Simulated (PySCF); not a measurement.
Gas-phase reaction: 2 GaCl + GaF3 ⇌ Cl2 + 3 GaF

Energies from PySCF, thermal terms from the rigid-rotor harmonic-oscillator model, ideal gas at 1 bar. † marks an energy on the PBE0/def2-TZVP geometry and frequencies; other levels use their own. MP2 and CCSD(T) freeze the core. All species are closed-shell singlets. Ga: all electrons, no relativistic terms. MP2 isn't extrapolated to the basis-set limit. CCSD(T) isn't extrapolated to the basis-set limit.

PBE/def2-SVP gives ΔH°(298 K) = 328 kJ.

Question: What do MP2/def2-TZVPP†, CCSD(T)/def2-TZVPP†, r2SCAN/def2-TZVP† give?

Answer: MP2/def2-TZVPP†: 378 kJ; CCSD(T)/def2-TZVPP†: 353 kJ; r2SCAN/def2-TZVP†: 346 kJ. For scale, ΔH°(298 K) is 328 kJ at this level, 317 kJ at ωB97M-V/def2-TZVP†, and runs from 32 to 403 kJ over the 20 levels computed († marks an energy on the PBE0/def2-TZVP geometry).
